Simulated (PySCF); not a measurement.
Gas-phase reaction: 2 SiH + 4 H = Si₂H₆

Method: PySCF energies plus ideal-gas RRHO corrections (1 bar). † marks an energy on the PBE0/def2-TZVP geometry and frequencies; other levels use their own. CCSD(T) freezes the core. Open shells (unrestricted): SiH (multiplicity 2), H (multiplicity 2); the rest are closed-shell singlets. Spin-orbit splitting is ignored; it lowers the true energy and changes the entropy of SiH. B3LYP is the form with VWN-RPA correlation. CCSD(T) isn't extrapolated to the basis-set limit.

| level | ΔH°(298 K), kJ |
|---|---|
| B3LYP/def2-TZVP† | … |
| CCSD(T)/def2-SVP† | -1458 |
| M06-2X/def2-TZVP† | -1518 |
| PBE0/def2-TZVP | -1513 |
| LDA/def2-TZVP† | … |
| ωB97M-V/def2-TZVP† | … |
| ωB97X-V/def2-TZVP† | -1559 |

Q: Some entries are withheld; supply them.

A: 
- B3LYP/def2-TZVP†, ΔH°(298 K), kJ: -1516
- LDA/def2-TZVP†, ΔH°(298 K), kJ: -1676
- ωB97M-V/def2-TZVP†, ΔH°(298 K), kJ: -1534
